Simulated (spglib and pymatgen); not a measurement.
# CaCoF6 in R-3

```cif
data_Ca3Co3F18
_chemical_formula_sum 'Ca3 Co3 F18'
_space_group_name_H-M_alt 'R-3 :H'
_space_group_IT_number 148
_space_group_name_Hall '-R 3'
_cell_length_a 5.24253
_cell_length_b 5.24253
_cell_length_c 14.20668
_cell_angle_alpha 90.000
_cell_angle_beta 90.000
_cell_angle_gamma 120.000
loop_
_atom_site_label
_atom_site_type_symbol
_atom_site_symmetry_multiplicity
_atom_site_Wyckoff_symbol
_atom_site_fract_x
_atom_site_fract_y
_atom_site_fract_z
_atom_site_occupancy
Ca1 Ca 3 b 0.00000 0.00000 0.50000 1
Co1 Co 3 a 0.00000 0.00000 0.00000 1
F1 F 18 f 0.00550 0.29005 0.07510 1
```

What layers does a cut along (110) meet, and what is the surface unit cell?

Surface mesh 5.620 Å × 7.686 Å, angle 95.5°, area 43.00 Å². The stacking repeats (up to a lateral shift) every 2.621 Å. Layers (atoms within 0.1 Å grouped), per mesh:

```tsv
layer	height (Å)	atoms	gap to next (Å)
1	0.02	F2	0.36
2	0.38	F	0.39
3	0.77	F	0.36
4	1.14	F2	0.75
5	1.89	Co Ca	0.75
```

Structure: Materials Project mp-1398496, relaxed with DFT. Analysis: spglib and pymatgen, 0.01 Å.
